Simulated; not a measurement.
**7Li NMR of paramagnetic LiNiP3O9**

Wanted: contact shifts and dipolar anisotropies of 7Li, 31P and 17O in paramagnetic LiNiP3O9 at 320 K.

Calculated with an electronic-structure code; DFT, r2SCAN, plane-wave PAW, default files (PAW set soft_2), collinear spin, scalar-relativistic.

## 1. Starting point

Symmetry: R3, No. 146, trigonal system. The conventional cell has a = 10.056 Å, b = 10.056 Å, c = 6.954 Å, α = 90.00°, β = 90.00°, γ = 120.00°. Nearest to Ni lie 6 O at 2.02 to 2.10 Å. P has 4 O at 1.48 to 1.61 Å nearest. Nearest to P lie 4 O at 1.48 to 1.61 Å. Nearest to O lie 1 P at 1.48 Å and 1 Ni at 2.02 Å. Nearest to O lie 1 P at 1.50 Å and 1 Li at 1.96 Å and 1 Ni at 2.10 Å. Farther neighbours and most contacts between anions are not listed.

The cell is a computed entry of the Materials Project; it need not be the form that is stable at ambient conditions. The run's cell holds 28 atoms, a multiple of the primitive cell, so that one ion can be reversed against another. The atoms were relaxed beforehand at this level of theory at fixed cell, with all moments parallel.

## 2. Saturated spin state

With all Ni moments parallel, the spin density at each nucleus is that of the fully magnetised paramagnet.

Input file input.yaml:

```yaml
crystal:
  lattice:
    - [10.05556884, 5.80558538, 4.63578204]
    - [-5.02778442, 2.90279269, 2.31789102]
    - [0.0, -5.80558538, 2.31789102]
  atoms:
    - { symbol: Ni, position: [0.4964507531, 0.9929014339, 0.9929013939], spin: 2.0 }
    - { symbol: Ni, position: [0.9964507531, 0.9929014339, 0.9929013939], spin: 2.0 }
    - { symbol: P, position: [0.4556682227, 0.4889844294, 0.0429160805] }
    - { symbol: P, position: [0.9556682227, 0.4889844294, 0.0429160805] }
    - { symbol: P, position: [0.0214579875, 0.9113364466, 0.4889843341] }
    - { symbol: P, position: [0.5214579875, 0.9113364466, 0.4889843341] }
    - { symbol: P, position: [0.2444921797, 0.0429159748, 0.9113364268] }
    - { symbol: P, position: [0.7444921797, 0.0429159748, 0.9113364268] }
    - { symbol: O, position: [0.482636564, 0.6460405997, 0.911063475] }
    - { symbol: O, position: [0.982636564, 0.6460405997, 0.911063475] }
    - { symbol: O, position: [0.186043965, 0.1202718425, 0.0802762729] }
    - { symbol: O, position: [0.686043965, 0.1202718425, 0.0802762729] }
    - { symbol: O, position: [0.4398044842, 0.6373171553, 0.2822837773] }
    - { symbol: O, position: [0.9398044842, 0.6373171553, 0.2822837773] }
    - { symbol: O, position: [0.0601358828, 0.0802760157, 0.3720877169] }
    - { symbol: O, position: [0.5601358828, 0.0802760157, 0.3720877169] }
    - { symbol: O, position: [0.4555318102, 0.9652733129, 0.6460406094] }
    - { symbol: O, position: [0.9555318102, 0.9652733129, 0.6460406094] }
    - { symbol: O, position: [0.3230202802, 0.9110633367, 0.9652728926] }
    - { symbol: O, position: [0.8230202802, 0.9110633367, 0.9652728926] }
    - { symbol: O, position: [0.0401380987, 0.3720879681, 0.1202720928] }
    - { symbol: O, position: [0.5401380987, 0.3720879681, 0.1202720928] }
    - { symbol: O, position: [0.141141838, 0.8796090395, 0.6373170683] }
    - { symbol: O, position: [0.641141838, 0.8796090395, 0.6373170683] }
    - { symbol: O, position: [0.3186585542, 0.2822837808, 0.8796090805] }
    - { symbol: O, position: [0.8186585542, 0.2822837808, 0.8796090805] }
    - { symbol: Li, position: [0.1778143798, 0.355628664, 0.3556287791] }
    - { symbol: Li, position: [0.6778143798, 0.355628664, 0.3556287791] }
magnetization:
  spin_polarized: true
kpoints:
  mp_grid: { grid: [2, 4, 4] }
scf:
  lower_state_search: "off"
  occupations: { method: fermi_dirac, width: 0.02 }
hamiltonian:
  xc: r2scan
output:
  efg:
    contact_densities: true
    quadrupole_moments_barn: { Ni: 0.162, O: -0.02558, Li: -0.0401 }
  forces: false
  write_density: true
  write_potential: true
  elf: true
  volumetric_format: npy
```

Launch:

```bash
$ dft run input.yaml --threads 4 --pin off --max-ram 16384MiB --backend cpu --events-out ev --progress --plain --runs-dir out
```

Numbers of over 12 decimals in the logs are rounded to 6 here.

Log:

```text
[a pick of lines, long numbers rounded; other set-up, energy and force rows are left out]
Functional definition: r2SCAN
Crystal: 28 atoms, lattice volume = 405.945 Å³
Basis set: ecut = 500 eV, 10373 PW (Γ), exchange–correlation on 384×192×192 points (64 copies of the dense FFT grid, shifted against one another)
Symmetry: 2 space group operations
Magnetic group: BNS 146.10 (UNI 1240), of the structure as read, at distance tolerance 7.4e-5 Å
k-points: 20 of 32 (time reversal used)
Functional: x = r2scan, c = r2scan; τ floored in thin density (d = 2e-4 eV/Å³)
SCF iter   1: F=-26714.811129 eV  HF=-26948.196629 eV  |F-HF|=2.33e2  |Δ(HF+E_count)|=         —  Δρ=1.85e-1 (↑6.92e-2 ↓1.85e-1)  dr2=2.55e2  dr2_τ=1.13e0  dr2_m=1.54e1  M=0.078 μB ∫|m|=0.251 μB  β_m=0.30  ethr=3.10e-3  ⟨swp⟩=7.4  Hψ=23057  notcnv=0  defer=307
preconditioner: auto → none  [metal: Δε(μ)=0.024 eV  Ē_g=18.100 eV  σ=0.020 eV  W_gap=0.28  n_scr=94 (ndim 8)  ℏωp=23.3 eV  f_vac=0.223  D(μ)=15.30/eV (n_scr^D=118)  sad-step TF]
SCF iter   2: F=-26890.282826 eV  HF=-26907.675363 eV  |F-HF|=1.74e1  |Δ(HF+E_count)|=    4.05e1  Δρ=4.62e-2 (↑3.87e-2 ↓4.62e-2)  dr2=2.94e1  dr2_τ=4.50e-1  dr2_m=1.32e0  M=4.000 μB ∫|m|=4.025 μB  β_m=0.30  ethr=3.10e-3  ⟨swp⟩=4.0  Hψ=11414  notcnv=0  defer=906  κ⁻¹=1.0e0(r=1)
preconditioner: auto → Resta (q_TF=auto, 2.382 Å⁻¹)  ε∞=2.8  [insulator: Δε(μ)=1.038 eV  Ē_g=17.173 eV  σ=0.020 eV  W_gap=1.00  n_scr=94 (ndim 8)  ℏωp=23.3 eV  f_vac=0.227  D(μ)=0.00/eV (n_scr^D=0)  ε∞_Penn≈2.8]
SCF iter   3: F=-26899.852886 eV  HF=-26903.741596 eV  |F-HF|=3.89e0  |Δ(HF+E_count)|=    3.93e0  Δρ=2.99e-2 (↑2.18e-2 ↓2.99e-2)  dr2=1.03e1  dr2_τ=1.01e-1  dr2_m=6.53e-1  M=4.000 μB ∫|m|=4.080 μB  β_m=1.20  ethr=3.10e-3  ⟨swp⟩=3.2  Hψ=9102  notcnv=0  defer=964
SCF iter   4: F=-26903.234540 eV  HF=-26903.023793 eV  |F-HF|=2.11e-1  |Δ(HF+E_count)|=   7.18e-1  Δρ=1.97e-2 (↑1.71e-2 ↓1.97e-2)  dr2=4.08e0  dr2_τ=3.97e-2  dr2_m=1.66e-1  M=4.000 μB ∫|m|=4.264 μB  β_m=1.20  ethr=3.10e-3  ⟨swp⟩=2.1  Hψ=9080  notcnv=0  defer=989  κ⁻¹=1.0e0(r=1)
SCF iter   5: F=-26904.516599 eV  HF=-26903.966253 eV  |F-HF|=5.50e-1  |Δ(HF+E_count)|=   9.42e-1  Δρ=1.18e-2 (↑1.18e-2 ↓1.07e-2)  dr2=1.30e0  dr2_τ=1.81e-2  dr2_m=4.76e-2  M=4.000 μB ∫|m|=4.229 μB  β_m=1.20  ethr=2.27e-3  ⟨swp⟩=3.3  Hψ=7695  notcnv=0  defer=1004  κ⁻¹=3.4e-1(r=2)
SCF iter   6: F=-26904.862655 eV  HF=-26904.683506 eV  |F-HF|=1.79e-1  |Δ(HF+E_count)|=   7.17e-1  Δρ=5.54e-3 (↑5.54e-3 ↓5.36e-3)  dr2=2.95e-1  dr2_τ=4.55e-3  dr2_m=3.65e-4  M=4.000 μB ∫|m|=4.184 μB  β_m=1.20  ethr=7.24e-4  ⟨swp⟩=3.5  Hψ=8757  notcnv=0  defer=1015  κ⁻¹=2.8e-2(r=3)
SCF iter   7: F=-26904.881977 eV  HF=-26904.891691 eV  |F-HF|=9.71e-3  |Δ(HF+E_count)|=   2.08e-1  Δρ=3.12e-3 (↑1.60e-3 ↓3.12e-3)  dr2=8.42e-2  dr2_τ=5.82e-4  dr2_m=4.23e-3  M=4.000 μB ∫|m|=4.155 μB  β_m=1.20  ethr=1.64e-4  ⟨swp⟩=3.6  Hψ=8530  notcnv=0  defer=1013  κ⁻¹=6.6e-3(r=4)
SCF iter   8: F=-26904.892113 eV  HF=-26904.892452 eV  |F-HF|=3.39e-4  |Δ(HF+E_count)|=   7.62e-4  Δρ=1.62e-3 (↑9.57e-4 ↓1.62e-3)  dr2=2.66e-2  dr2_τ=2.14e-4  dr2_m=1.18e-3  M=4.000 μB ∫|m|=4.153 μB  β_m=1.20  ethr=4.68e-5  ⟨swp⟩=2.7  Hψ=5663  notcnv=0  defer=1013  κ⁻¹=1.7e-3(r=5)
SCF iter   9: F=-26904.901111 eV  HF=-26904.894389 eV  |F-HF|=6.72e-3  |Δ(HF+E_count)|=   1.94e-3  Δρ=6.63e-4 (↑5.02e-4 ↓6.63e-4)  dr2=3.05e-3  dr2_τ=4.68e-5  dr2_m=1.08e-4  M=4.000 μB ∫|m|=4.159 μB  β_m=1.20  ethr=1.48e-5  ⟨swp⟩=3.3  Hψ=6729  notcnv=0  defer=1013  κ⁻¹=1.5e-4(r=6)
SCF iter  10: F=-26904.901791 eV  HF=-26904.898264 eV  |F-HF|=3.53e-3  |Δ(HF+E_count)|=   3.87e-3  Δρ=3.97e-4 (↑3.31e-4 ↓3.97e-4)  dr2=1.43e-3  dr2_τ=1.93e-5  dr2_m=1.58e-5  M=4.000 μB ∫|m|=4.160 μB  β_m=1.20  ethr=1.70e-6  ⟨swp⟩=3.1  Hψ=6958  notcnv=0  defer=1013  κ⁻¹=7.0e-5(r=7)
SCF iter  11: F=-26904.902129 eV  HF=-26904.901944 eV  |F-HF|=1.86e-4  |Δ(HF+E_count)|=   3.68e-3  Δρ=1.74e-4 (↑1.32e-4 ↓1.74e-4)  dr2=3.39e-4  dr2_τ=2.12e-6  dr2_m=3.05e-6  M=4.000 μB ∫|m|=4.160 μB  β_m=1.20  ethr=7.93e-7  ⟨swp⟩=2.8  Hψ=7998  notcnv=0  defer=1013  κ⁻¹=1.1e-5(r=8)
SCF iter  12: F=-26904.902200 eV  HF=-26904.902116 eV  |F-HF|=8.45e-5  |Δ(HF+E_count)|=   1.72e-4  Δρ=7.39e-5 (↑6.94e-5 ↓7.39e-5)  dr2=7.12e-5  dr2_τ=6.33e-7  dr2_m=2.71e-7  M=4.000 μB ∫|m|=4.160 μB  β_m=1.20  ethr=1.88e-7  ⟨swp⟩=2.0  Hψ=6962  notcnv=0  defer=1013  κ⁻¹=6.7e-6(r=8)
SCF iter  13: F=-26904.902018 eV  HF=-26904.901980 eV  |F-HF|=3.82e-5  |Δ(HF+E_count)|=   1.36e-4  Δρ=5.19e-5 (↑4.01e-5 ↓5.19e-5)  dr2=2.03e-5  dr2_τ=2.06e-7  dr2_m=2.73e-7  M=4.000 μB ∫|m|=4.161 μB  β_m=1.20  ethr=3.96e-8  ⟨swp⟩=3.0  Hψ=8018  notcnv=0  defer=1013  κ⁻¹=6.4e-6(r=8)
SCF iter  14: F=-26904.902028 eV  HF=-26904.902014 eV  |F-HF|=1.41e-5  |Δ(HF+E_count)|=   3.37e-5  Δρ=3.33e-5 (↑2.36e-5 ↓3.33e-5)  dr2=4.52e-6  dr2_τ=5.27e-8  dr2_m=1.46e-7  M=4.000 μB ∫|m|=4.161 μB  β_m=1.20  ethr=1.13e-8  ⟨swp⟩=2.0  Hψ=7447  notcnv=0  defer=1013  κ⁻¹=7.4e-6(r=8)
SCF iter  15: F=-26904.902031 eV  HF=-26904.902024 eV  |F-HF|=6.62e-6  |Δ(HF+E_count)|=   1.07e-5  Δρ=2.28e-5 (↑1.74e-5 ↓2.28e-5)  dr2=1.77e-6  dr2_τ=2.46e-8  dr2_m=3.88e-8  M=4.000 μB ∫|m|=4.161 μB  β_m=1.20  ethr=2.51e-9  ⟨swp⟩=2.1  Hψ=6447  notcnv=0  defer=1013  κ⁻¹=6.7e-6(r=8)
[...]
atom  10  O  V_zz =    +8.983458   η = 0.3121   by run symmetry: allowed   C_q = -5.5565 MHz
            electrostatic potential = -618.148782 V   contact ρ = 2151.662900 e/Å³   contact ρ_s (e/Å³): all electrons +0.614027, valence +0.656369
  atom  11  O  V_zz =    +9.130121   η = 0.4825   by run symmetry: allowed   C_q = -5.6472 MHz
            electrostatic potential = -617.894168 V   contact ρ = 2150.960904 e/Å³   contact ρ_s (e/Å³): all electrons +0.520406, valence +0.567230
  atom  12  O  V_zz =    +9.130121   η = 0.4825   by run symmetry: allowed   C_q = -5.6472 MHz
            electrostatic potential = -617.894168 V   contact ρ = 2150.960904 e/Å³   contact ρ_s (e/Å³): all electrons +0.520406, valence +0.567230
  atom  13  O  V_zz =   +13.206631   η = 0.5163   by run symmetry: allowed   C_q = -8.1686 MHz
            electrostatic potential = -616.370189 V   contact ρ = 2150.087729 e/Å³   contact ρ_s (e/Å³): all electrons +0.017162, valence +0.020996
  atom  14  O  V_zz =   +13.206631   η = 0.5163   by run symmetry: allowed   C_q = -8.1686 MHz
            electrostatic potential = -616.370189 V   contact ρ = 2150.087729 e/Å³   contact ρ_s (e/Å³): all electrons +0.017162, valence +0.020996
  atom  15  O  V_zz =    +9.130097   η = 0.4825   by run symmetry: allowed   C_q = -5.6472 MHz
            electrostatic potential = -617.894176 V   contact ρ = 2150.960902 e/Å³   contact ρ_s (e/Å³): all electrons +0.520402, valence +0.567225
  atom  16  O  V_zz =    +9.130097   η = 0.4825   by run symmetry: allowed   C_q = -5.6472 MHz
            electrostatic potential = -617.894176 V   contact ρ = 2150.960902 e/Å³   contact ρ_s (e/Å³): all electrons +0.520402, valence +0.567225
  atom  17  O  V_zz =    +8.983429   η = 0.3121   by run symmetry: allowed   C_q = -5.5564 MHz
            electrostatic potential = -618.148784 V   contact ρ = 2151.662897 e/Å³   contact ρ_s (e/Å³): all electrons +0.614023, valence +0.656365
  atom  18  O  V_zz =    +8.983429   η = 0.3121   by run symmetry: allowed   C_q = -5.5564 MHz
            electrostatic potential = -618.148784 V   contact ρ = 2151.662897 e/Å³   contact ρ_s (e/Å³): all electrons +0.614023, valence +0.656365
  atom  19  O  V_zz =    +8.983453   η = 0.3121   by run symmetry: allowed   C_q = -5.5565 MHz
            electrostatic potential = -618.148782 V   contact ρ = 2151.662905 e/Å³   contact ρ_s (e/Å³): all electrons +0.614023, valence +0.656365
  atom  20  O  V_zz =    +8.983453   η = 0.3121   by run symmetry: allowed   C_q = -5.5565 MHz
            electrostatic potential = -618.148782 V   contact ρ = 2151.662905 e/Å³   contact ρ_s (e/Å³): all electrons +0.614023, valence +0.656365
  atom  21  O  V_zz =    +9.130119   η = 0.4825   by run symmetry: allowed   C_q = -5.6472 MHz
            electrostatic potential = -617.894174 V   contact ρ = 2150.960905 e/Å³   contact ρ_s (e/Å³): all electrons +0.520405, valence +0.567229
  atom  22  O  V_zz =    +9.130119   η = 0.4825   by run symmetry: allowed   C_q = -5.6472 MHz
            electrostatic potential = -617.894174 V   contact ρ = 2150.960905 e/Å³   contact ρ_s (e/Å³): all electrons +0.520405, valence +0.567229
  atom  23  O  V_zz =   +13.206637   η = 0.5163   by run symmetry: allowed   C_q = -8.1686 MHz
            electrostatic potential = -616.370193 V   contact ρ = 2150.087731 e/Å³   contact ρ_s (e/Å³): all electrons +0.017161, valence +0.020995
  atom  24  O  V_zz =   +13.206637   η = 0.5163   by run symmetry: allowed   C_q = -8.1686 MHz
            electrostatic potential = -616.370193 V   contact ρ = 2150.087731 e/Å³   contact ρ_s (e/Å³): all electrons +0.017161, valence +0.020995
  atom  25  O  V_zz =   +13.206640   η = 0.5163   by run symmetry: allowed   C_q = -8.1686 MHz
            electrostatic potential = -616.370192 V   contact ρ = 2150.087732 e/Å³   contact ρ_s (e/Å³): all electrons +0.017162, valence +0.020996
  atom  26  O  V_zz =   +13.206640   η = 0.5163   by run symmetry: allowed   C_q = -8.1686 MHz
            electrostatic potential = -616.370192 V   contact ρ = 2150.087732 e/Å³   contact ρ_s (e/Å³): all electrons +0.017162, valence +0.020996
  atom  27  Li V_zz =    +0.170450   η = 0.0000   by run symmetry: allowed   C_q = -0.1653 MHz
            electrostatic potential = -165.704706 V   contact ρ = 93.932844 e/Å³   contact ρ_s (e/Å³): all electrons -0.001350, valence -0.001224
  atom  28  Li V_zz =    +0.170450   η = 0.0000   by run symmetry: allowed   C_q = -0.1653 MHz
            electrostatic potential = -165.704706 V   contact ρ = 93.932844 e/Å³   contact ρ_s (e/Å³): all electrons -0.001350, valence -0.001224
--- Band table (eV; the first three rows and the last of 40) ---
  k-point 0 ↑: bands = ["-105.2487", "-105.2487", "-64.1431", "-64.1431", "-64.1431", "-64.1431", "-64.1345", "-64.1345", "-43.3454", "-43.3454", "-21.5903", "-21.1900", "-21.1622", "-20.1361", "-20.1361", "-19.1236", "-18.8740", "-18.2589", "-18.2589", "-18.1209", "-18.0746", "-17.9651", "-17.5181", "-17.4952", "-17.4952", "-17.4630", "-17.4549", "-17.4496", "-9.9801", "-9.0800", "-9.0800", "-7.6313", "-7.4792", "-6 [...]
  k-point 1 ↑: bands = ["-105.2487", "-105.2487", "-64.1431", "-64.1431", "-64.1431", "-64.1431", "-64.1345", "-64.1345", "-43.3454", "-43.3454", "-21.4836", "-21.4607", "-20.7270", "-20.7062", "-19.5644", "-19.5494", "-18.5649", "-18.5576", "-18.1705", "-18.1221", "-18.0266", "-17.9409", "-17.5667", "-17.5115", "-17.4845", "-17.4760", "-17.4502", "-17.4054", "-9.7449", "-9.7302", "-8.3422", "-8.2754", "-6.9727", "-6 [...]
  k-point 2 ↑: bands = ["-105.2487", "-105.2487", "-64.1431", "-64.1431", "-64.1431", "-64.1431", "-64.1345", "-64.1345", "-43.3454", "-43.3454", "-21.5574", "-21.1900", "-21.1622", "-20.1698", "-20.1555", "-19.1236", "-18.8740", "-18.3367", "-18.2784", "-18.1209", "-17.9651", "-17.9202", "-17.6091", "-17.5181", "-17.4873", "-17.4630", "-17.4549", "-17.3836", "-9.9801", "-9.1497", "-9.1091", "-7.6313", "-7.4792", "-6 [...]
  k-point 19 ↓: bands = ["-102.0011", "-102.0011", "-61.0638", "-61.0638", "-61.0403", "-61.0403", "-61.0403", "-61.0403", "-43.3457", "-43.3457", "-21.4417", "-21.4417", "-20.7004", "-20.7004", "-19.5501", "-19.5501", "-18.5321", "-18.5321", "-18.0686", "-18.0686", "-17.8778", "-17.8778", "-17.6298", "-17.6298", "-17.3520", "-17.3520", "-17.3059", "-17.3059", "-9.7456", "-9.7456", "-8.2462", "-8.2462", "-6.8216", "- [...]
[key lines of the parts left out:]
SCF converged after 20 iterations
Magnetization: 4.0000 μB (92.0000 up, 88.0000 down)
Free energy (F): -26904.902037 eV
Fermi energy:    4.041204 eV
```

Run time: 2.9 min. Hardware: 4 threads of Intel Xeon Platinum 8488C (Sapphire Rapids), shared host; peak memory 3.3 GiB.

The cell holds 4.00 μB on 2 Ni, so S = 1.00. The contact field is B = (2μ₀/3) μB ρ_s, 7.769 T for 1 e/Å³, and A_iso = γB/(2πS) sums over all ions. The valence part leaves out the polarisation of the shells that the files keep in the core (H has none; for Li and Na most or all inner electrons count as valence):

```
site  atom  atoms in cell                            links to Ni  field (T)  valence part (T)  A_iso (MHz)
  Li    27              2          1 Ni through links of 77° (3)    -0.0105          -0.00951       -0.174
   P     3              6  2 Ni through links of 127 to 129° (2)      0.959             0.904         16.5
O(1)     9              6               bonded to 1 Ni at 2.02 Å       4.77              5.10        -27.5
O(2)    11              6               bonded to 1 Ni at 2.10 Å       4.04              4.41        -23.3
O(3)    13              6                     no Ni within 3.2 Å      0.133             0.163       -0.770
```

Spin density in the ac plane at fractional y = 0.880, with atoms of P and O within 0.2 Å of it.

Values in e/Å³, 9 rows by 16 columns, each cell a mean:
```
0.09 0.00 0.00 0.01 0.02 0.04 0.01 0.25 0.10 0.00 0.00 0.01 0.02 0.04 0.01 0.26
0.00 0.00 0.00 0.00 0.00 0.00 0.00 0.01 0.00 0.00 0.00 0.00 0.00 0.00 0.00 0.01
0.00 0.00 0.00 0.00 0.00 0.00 0.00 0.01 0.00 0.00 0.00 0.00 0.00 0.00 0.00 0.01
0.00 0.00 0.00 0.00 0.00 0.00 0.00 0.01 0.00 0.00 0.00 0.00 0.00 0.00 0.00 0.01
0.00 0.00 0.00 0.00 0.00 0.00 0.00 0.01 0.00 0.00 0.00 0.00 0.00 0.00 0.00 0.01
0.00 0.00 0.00 0.00 0.00 0.00 0.00 0.00 0.00 0.00 0.00 0.00 0.00 0.00 0.00 0.00
0.00 0.00 0.00 0.00 0.00 0.00 0.00 0.00 0.00 0.00 0.00 0.00 0.00 0.00 0.00 0.00
0.00 0.00 0.00 0.00 0.00 0.00 0.00 0.00 0.00 0.00 0.00 0.00 0.00 0.00 0.00 0.00
0.05 0.00 0.00 0.00 0.01 0.01 0.00 0.04 0.05 0.00 0.00 0.00 0.01 0.01 0.00 0.04
```
Columns run along a (12.5 Å), rows up along c (6.3 Å). Atoms in or near the plane, at fractional coordinates: P at (0.02, 0.49), P at (0.52, 0.49), O at (0.32, 0.97), O at (0.82, 0.97), O at (0.14, 0.64), O at (0.64, 0.64).

(Part 1 of 2 ends here.)

[Logs are printed without paths, hosts, clocks, repeated set-up lines and the standing remarks that a program may print on its own settings, such as how far it seeks lower states.]

[Hosts, paths, dates, database ids (printed as entryN), source tags and the programs' standing remarks are cut or masked in the printed files.]
